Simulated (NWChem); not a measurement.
```tsv
	SMILES	formula	geometry optimised at
A	[F][Zr]([F])([F])[SH]	ZrHSF3	PBE0/def2-SVP
B	F[Se]CC	C2H5FSe	PBE0/def2-SVP
C	CC[Te]F	C2H5FTe	PBE0/def2-SVP
D	[Br][Pb][Br]	PbBr2, singlet	PBE0/def2-SVP
```

Task: Rank by vertical ionisation energy (ΔSCF), lowest first, as NWChem gives it at B3LYP/def2-SVP; def2 core potentials past Kr. Flexible species stand in one conformer each, which need not be the lowest.

Result: C (8.34 eV), B (8.89 eV), D (9.62 eV), A (10.48 eV)
